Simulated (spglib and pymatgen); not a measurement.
Ho₂TeO₂: one structure

```
Ho2TeO2
1.0
   -1.94690     1.94690     6.18808
    1.94690    -1.94690     6.18808
    1.94690     1.94690    -6.18808
Ho Te O
2 1 2
Direct
  0.33673   0.33673   0.00000
  0.66327   0.66327   0.00000
  0.00000   0.00000   0.00000
  0.75000   0.25000   0.50000
  0.25000   0.75000   0.50000
```

Problem. Give the reciprocal lattice vectors (with 2π) and the volume of the Brillouin zone.

Solution. rows in 1/Å:
```
0.0000  1.6136  0.5077
1.6136  0.0000  0.5077
1.6136  1.6136  0.0000
```

Zone volume 2.644 Å⁻³.

Problem. How many irreducible k-points remain of a Γ-centred 8×8×8 mesh, with time reversal?

Solution. 59 of 512.

Problem. Which high-symmetry points and path would a band plot use?

Solution. This is not unique; one that fits is the path of Hinuma et al. (seekpath, lattice type tI2): Γ–X, X–P, P–N, N–Γ, Γ–M, M–S, S_0–Γ, X–R, G–M.

```
point       k1      k2       k3
-----  -------  ------  -------
Γ       0.0000  0.0000   0.0000
X       0.0000  0.0000   0.5000
P       0.2500  0.2500   0.2500
N       0.0000  0.5000   0.0000
M       0.5000  0.5000  -0.5000
S       0.2747  0.7253  -0.2747
S_0    -0.2747  0.2747   0.2747
R      -0.0495  0.0495   0.5000
G       0.5000  0.5000  -0.0495
```

Structure: Materials Project mp-1178173, relaxed with DFT. Worked out with spglib and pymatgen to 0.01 Å.
